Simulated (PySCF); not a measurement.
Gas-phase reaction: F2 + 2 CH2CHF + 6 H ⇌ 4 CH3F

Method: PySCF energies plus ideal-gas RRHO corrections (1 bar). † marks an energy on the PBE0/def2-TZVP geometry and frequencies; other levels use their own. Open shells (unrestricted): H (multiplicity 2); the rest are closed-shell singlets.

PBE/def2-SVP gives ΔH°(298 K) = -1847 kJ.

Question: What do r2SCAN/def2-TZVP†, HF/def2-TZVP†, PBE/def2-TZVP† give?

Answer: r2SCAN/def2-TZVP†: -1931 kJ; HF/def2-TZVP†: -1729 kJ; PBE/def2-TZVP†: -1870 kJ. For scale, ΔH°(298 K) is -1847 kJ at this level, -1952 kJ at ωB97M-V/def2-TZVP†, and runs from -2196 to -1701 kJ over the 20 levels computed († marks an energy on the PBE0/def2-TZVP geometry).
